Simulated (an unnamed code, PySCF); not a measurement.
Gas-phase reaction (SMILES): IC1=CC=CC1 + 8 [H][H] (H2) -> 5 C (CH4) + I (HI); energy of full hydrogenation.

Geometries: B3LYP-D3(BJ)/def2-TZVP minima from the unnamed code, one conformer each, not searched for the lowest. Correlated levels leave the core frozen unless marked. Spin-orbit coupling is left out. Frozen are the shells of the preceding noble gas and the d and f shells that filled before the atom's block. In def2 rows, elements after Kr have scalar-relativistic effective core potentials. CBS(X,Y): correlation extrapolated as X^-3; Hartree-Fock from the larger set. Unstable Hartree-Fock reference: IC1=CC=CC1. Thermal terms are rigid-rotor harmonic-oscillator values from B3LYP-D3(BJ) frequencies (PySCF) at 298.15 K and 1 atm. 1 Eh = 627.5095 kcal/mol.

| species | E, CCSD(T)/CBS(def2-TZVPPD,def2-QZVPPD) (unnamed code) (Eh) | E, PBE0-D4/def2-TZVPD (unnamed code + dftd4) (Eh) | H - E (Eh) | G - E (Eh) |
|---|---|---|---|---|
| IC1=CC=CC1 | -490.07942 | -491.06740 | 0.08893 | 0.05140 |
| [H][H] (H2) | -1.17452 | -1.16831 | 0.01336 | -0.00144 |
| C (CH4) | -40.45806 | -40.47492 | 0.04840 | 0.02728 |
| I (HI) | -297.45390 | -298.31836 | 0.00854 | -0.01490 |

### Question
Work out ΔE and ΔH, ΔG, ΔS and the equilibrium constant at 298.15 K at the first level, then ΔH at the second.

### Answer

1. ΔE = [5×(-40.45806) + (-297.45390)] - [(-490.07942) + 8×(-1.17452)] = -0.26862 Eh = -168.6 kcal/mol at CCSD(T)/CBS(def2-TZVPPD,def2-QZVPPD).
2. The terms H - E add up to 0.05473 Eh, so ΔH = (-0.26862 + (0.05473))×627.5095 = -134.2 kcal/mol.
3. The terms G - E add up to 0.08162 Eh, so ΔG = -117.3 kcal/mol, and ΔS = (0.05473 - (0.08162))×627509.5/298.15 = -56.6 cal/(mol K).
4. log10 K = -ΔG/(RT ln 10) = 86.0, with RT ln 10 = 1.3642 kcal/mol.
5. With ΔH and ΔS taken as constant, ΔG changes sign near ΔH/ΔS = 2370 K, a rough figure that leaves out heat capacities.
6. At PBE0-D4/def2-TZVPD the same steps give ΔE = -175.1 and ΔH = -140.8 kcal/mol, a shift of -6.6 from the first level.
7. These values are not checked against measurement here, since the tables used lack a sound gas-phase enthalpy of formation for at least one species.
